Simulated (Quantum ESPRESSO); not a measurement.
K3SbBr6, space group Fm-3m (No. 225):

```yaml
crystal:
  lattice:
    - [0.00000, 5.93381, 5.93381]
    - [5.93381, 0.00000, 5.93381]
    - [5.93381, 5.93381, 0.00000]
  atoms:
    - { symbol: K, position: [0.75000, 0.75000, 0.75000] }
    - { symbol: K, position: [0.25000, 0.25000, 0.25000] }
    - { symbol: K, position: [0.50000, 0.50000, 0.50000] }
    - { symbol: Sb, position: [0.00000, 0.00000, 0.00000] }
    - { symbol: Br, position: [0.76353, 0.23647, 0.23647] }
    - { symbol: Br, position: [0.23647, 0.76353, 0.76353] }
    - { symbol: Br, position: [0.23647, 0.76353, 0.23647] }
    - { symbol: Br, position: [0.76353, 0.23647, 0.76353] }
    - { symbol: Br, position: [0.23647, 0.23647, 0.76353] }
    - { symbol: Br, position: [0.76353, 0.76353, 0.23647] }
```
The geometry is a computed Materials Project entry, not a measured one. It is K3SbBr6 in Fm-3m; whether this form has been observed was not checked. Stability against distortions was not tested.

```json
[
 {"site": "K1", "Wyckoff letter": "c", "site symmetry": "-43m"},
 {"site": "K2", "Wyckoff letter": "b", "site symmetry": "m-3m"},
 {"site": "Sb", "Wyckoff letter": "a", "site symmetry": "m-3m"},
 {"site": "Br", "Wyckoff letter": "e", "site symmetry": "4mm"}
]
```

Cores are frozen. Against all-electron runs on small test molecules, this scheme's |Vzz| missed by −5 % on Br.

Where does symmetry force the field gradient to vanish or to be axial, and what does the PAW reconstruction of the field gradient on a scalar-relativistic PBE ground state (a modified build of Quantum ESPRESSO, JTH datasets) give?


```csv
site,by symmetry,Vzz (a.u.),η_Q
K1,vanishes (cubic site),0,–
K2,vanishes (cubic site),0,–
Sb,vanishes (cubic site),0,–
Br,"axial, η = 0 (an axis of order 3 or more)",2.225,0.00
```
